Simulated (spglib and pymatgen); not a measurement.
**Ni2Sn4Au structure problem**

Data:

```
Ni2Sn4Au
1.0
    2.11965     1.22378     8.87447
   -2.11965     1.22378     8.87447
    0.00000    -2.44756     8.87447
Ni Sn Au
2 4 1
Direct
  0.40060   0.40060   0.40060
  0.59940   0.59940   0.59940
  0.29951   0.29951   0.29951
  0.70049   0.70049   0.70049
  0.11098   0.11098   0.11098
  0.88902   0.88902   0.88902
  0.50000   0.50000   0.50000
```

Question: What is the symmetry of this crystal? Give space group, standard cell and sites.

Answer: Trigonal, point group -3m, Pearson symbol hR7; the primitive cell holds 7 atoms. Sites, in one of the equivalent choices of origin:

Space group R-3m, hexagonal axes (No. 166); a = b = 4.239 Å, c = 26.623 Å, α = β = 90.00°, γ = 120.00°

```
atom  site  symmetry       x       y       z
----  ----  --------  ------  ------  ------
Ni      6c        3m  0.0000  0.0000  0.4006
Sn      6c        3m  0.0000  0.0000  0.2995
Sn      6c        3m  0.0000  0.0000  0.1110
Au      3b       -3m  0.0000  0.0000  0.5000
```

Structure: Materials Project mp-568925, relaxed with DFT. Worked out with spglib and pymatgen to 0.01 Å.
